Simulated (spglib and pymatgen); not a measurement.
Space group Pnma (No. 62); a = 9.6654 Å, b = 10.4486 Å, c = 6.3544 Å, α = β = γ = 90.00°

```json
[
 {"atom": "Sr", "site": "8d", "symmetry": "1", "x": "0.3715", "y": "0.0484", "z": "0.2652"},
 {"atom": "Mn", "site": "4c", "symmetry": ".m.", "x": "0.1201", "y": "0.7500", "z": "0.2750"},
 {"atom": "Mn", "site": "4c", "symmetry": ".m.", "x": "0.1206", "y": "0.2500", "z": "0.9680"},
 {"atom": "Se", "site": "4c", "symmetry": ".m.", "x": "0.1148", "y": "0.2500", "z": "0.4093"},
 {"atom": "O", "site": "8d", "symmetry": "1", "x": "0.0244", "y": "0.6269", "z": "0.1020"},
 {"atom": "O", "site": "8d", "symmetry": "1", "x": "0.2312", "y": "0.6247", "z": "0.4254"}
]
```

**Question.** Expand the sites to the full conventional cell.

**Answer.** 36 atoms, in fractional coordinates:

```
atom       x       y       z
----  ------  ------  ------
Sr    0.1285  0.5484  0.7652
Sr    0.1285  0.9516  0.7652
Sr    0.3715  0.0484  0.2652
Sr    0.3715  0.4516  0.2652
Sr    0.6285  0.5484  0.7348
Sr    0.6285  0.9516  0.7348
Sr    0.8715  0.0484  0.2348
Sr    0.8715  0.4516  0.2348
Mn    0.1201  0.7500  0.2750
Mn    0.3799  0.2500  0.7750
Mn    0.6201  0.7500  0.2250
Mn    0.8799  0.2500  0.7250
Mn    0.1206  0.2500  0.9680
Mn    0.3794  0.7500  0.4680
Mn    0.6206  0.2500  0.5320
Mn    0.8794  0.7500  0.0320
Se    0.1148  0.2500  0.4093
Se    0.3852  0.7500  0.9093
Se    0.6148  0.2500  0.0907
Se    0.8852  0.7500  0.5907
O     0.0244  0.6269  0.1020
O     0.0244  0.8731  0.1020
O     0.4756  0.1269  0.6020
O     0.4756  0.3731  0.6020
O     0.5244  0.6269  0.3980
O     0.5244  0.8731  0.3980
O     0.9756  0.1269  0.8980
O     0.9756  0.3731  0.8980
O     0.2312  0.6247  0.4254
O     0.2312  0.8753  0.4254
O     0.2688  0.1247  0.9254
O     0.2688  0.3753  0.9254
O     0.7312  0.6247  0.0746
O     0.7312  0.8753  0.0746
O     0.7688  0.1247  0.5746
O     0.7688  0.3753  0.5746
```

The structure is the DFT-relaxed one (GGA, GGA+U or r2SCAN) of Materials Project entry mp-1201675. (spglib and pymatgen; tolerance 0.01 Å.)
